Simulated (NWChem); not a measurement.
Isomers of C₂H₄Cl₂Si, each optimised at PBE0/def2-SVP with NWChem, gas phase unless a solvent is named. Flexible species stand in one conformer each, which need not be the lowest.  Relative energies count from the lowest isomer at each level and are electronic, without zero-point energy, on those geometries.

A: C(=C/[SiH2]Cl)/Cl
B: C=C[SiH](Cl)Cl
C: C=C(Cl)[SiH2]Cl
D: [SiH3]C=C(Cl)Cl

| quantity | A | B | C | D |
|---|---|---|---|---|
| relative energy, B3LYP/def2-TZVP (kcal/mol) | 36.2 | 0.0 | 37.0 | ___ |
| relative energy, BLYP/def2-TZVP (kcal/mol) | 34.9 | 0.0 | 35.6 | ___ |
| highest harmonic frequency (cm⁻¹), PBE0/def2-SVP | 3224 | 3241 | 3270 | ___ |

Task: Some entries are withheld; supply them.

Result: 
- relative energy, B3LYP/def2-TZVP (kcal/mol), D: 74.6
- relative energy, BLYP/def2-TZVP (kcal/mol), D: 71.6
- highest harmonic frequency (cm⁻¹), PBE0/def2-SVP, D: 3206
